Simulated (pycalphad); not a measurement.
Computed with pycalphad from the COST 507 light-alloy database (1999), at 1 atm. These are 1990s assessments: newer ones move some temperatures and phases. Kinetics are ignored, which matters at the lower temperatures.

Problem. How does the equilibrium phase assembly of Zr-81.7Al (at.%) change on cooling from 2077 °C to 277 °C?

Solution. 
| T (°C) | phases above | phases below |
|---|---|---|
| 1593.3 | liquid | AL3ZR + liquid |
| 660.7 | AL3ZR + liquid | AL3ZR + fcc |
Changes were sought between steps of 75 K, so a narrower field can be missed.

Database names, with the compositions (at.%) that they take in these runs: AL3ZR: Al 75 Zr 25.
